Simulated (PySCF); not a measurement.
Gas-phase reaction: SnH2 + 2 Cl + 2 O = SnO2 + 2 HCl

Computed with PySCF (xtb for GFN2) and rigid-rotor harmonic-oscillator thermochemistry at 1 bar. † marks an energy on the PBE0/def2-TZVP geometry and frequencies; other levels use their own. CCSD(T) freezes the core. Open shells (unrestricted): Cl (multiplicity 2), O (multiplicity 3); the rest are closed-shell singlets. GFN2 has no spin-polarisation term. Spin-orbit splitting is ignored; it lowers the true energy and changes the entropy of Cl, O. B3LYP is the form with VWN-RPA correlation. Sn: scalar-relativistic def2 core potential, no spin-orbit coupling. SnH2, SnO2: computed as isolated molecules; such fragments, hydroxides, amides, oligomers or adducts are transient or little studied in the gas. CCSD(T) isn't extrapolated to the basis-set limit. Warning, large T1 diagnostic: SnO2 (CCSD(T)/def2-SVP†).

B3LYP/def2-TZVP† gives ΔH°(298 K) = -1076 kJ.

Q: What do GFN2-xTB, PBE0/def2-SVP†, CCSD(T)/def2-SVP† give?

A: GFN2-xTB: -1698 kJ; PBE0/def2-SVP†: -1005 kJ; CCSD(T)/def2-SVP†: -933 kJ. For scale, ΔH°(298 K) is -1076 kJ at this level, -1091 kJ at ωB97M-V/def2-TZVP†, and runs from -1698 to -399 kJ over the 18 levels computed.
